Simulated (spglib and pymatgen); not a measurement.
Space group P6₃/mcm (No. 193); a = b = 8.546 Å, c = 6.496 Å, α = β = 90.00°, γ = 120.00°

| atom | site | symmetry | x | y | z |
|---|---|---|---|---|---|
| Tb | 4d | 3.2 | 0.3333 | 0.6667 | 0.0000 |
| Tb | 6g | m2m | 0.2225 | 0.2225 | 0.2500 |
| Ge | 6g | m2m | 0.5917 | 0.5917 | 0.2500 |
| C | 2b | -3.m | 0.0000 | 0.0000 | 0.0000 |

All Tb atoms are moved by 0.15 Å along [001], the rest is kept.

### Question
What space group results, and how do the sites split?

### Answer
Hexagonal, point group 6mm (order 12, from 24), Pearson symbol hP18. Geometry alone; nothing is said of energy. Sites in one of the equivalent settings:

Space group P6₃cm (No. 185); a = b = 8.5458 Å, c = 6.4965 Å, α = β = 90.00°, γ = 120.00°

```
atom  site  symmetry       x       y       z
----  ----  --------  ------  ------  ------
Tb      4b       3..  0.3333  0.6667  0.0231
Tb      6c       ..m  0.2225  0.2225  0.2731
Ge      6c       ..m  0.5917  0.5917  0.2500
C       2a       3.m  0.0000  0.0000  0.0000
```

Coordinates from mp-1105792 of the Materials Project (computed, not measured). By spglib and pymatgen, symprec 0.01 Å.
